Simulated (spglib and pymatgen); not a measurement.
Input:

```
CELL_PARAMETERS angstrom
      5.88358    -7.12333     0.00000
      5.88358     7.12333     0.00000
     -3.07313     0.00000     5.77425
ATOMIC_POSITIONS crystal
  K  0.00000 0.00000 0.00000
  Hg 0.01629 0.35219 0.68520
  Hg 0.98371 0.64781 0.31480
  Hg 0.64781 0.98371 0.31480
  Hg 0.35219 0.01629 0.68520
  Hg 0.50000 0.50000 0.00000
  Cl 0.65005 0.65005 0.39029
  Cl 0.34995 0.34995 0.60971
  Cl 0.14005 0.70353 0.70121
  Cl 0.85995 0.29647 0.29879
  Cl 0.29647 0.85995 0.29879
  Cl 0.70353 0.14005 0.70121
  Cl 0.00000 0.00000 0.50000
  Cl 0.83114 0.58310 0.92570
  Cl 0.16886 0.41690 0.07430
  Cl 0.41690 0.16886 0.07430
  Cl 0.58310 0.83114 0.92570
```

Task: Determine the space group and list the independent atoms.

Result: Monoclinic, point group 2/m, Pearson symbol mS34; the primitive cell holds 17 atoms. Sites, in one of the equivalent choices of origin:

Space group C2/m (No. 12); a = 11.767 Å, b = 14.247 Å, c = 6.541 Å, α = γ = 90.00°, β = 118.02°

```
atom  site  symmetry       x       y       z
----  ----  --------  ------  ------  ------
K       2a       2/m  0.0000  0.0000  0.0000
Hg      8j         1  0.3158  0.3320  0.3148
Hg      2b       2/m  0.0000  0.5000  0.0000
Cl      4i         m  0.3499  0.0000  0.6097
Cl      8j         1  0.0782  0.2183  0.2988
Cl      2c       2/m  0.5000  0.5000  0.5000
Cl      8j         1  0.2929  0.1240  0.0743
```

Coordinates from mp-1211367 of the Materials Project (computed, not measured). Worked out with spglib and pymatgen to 0.01 Å.
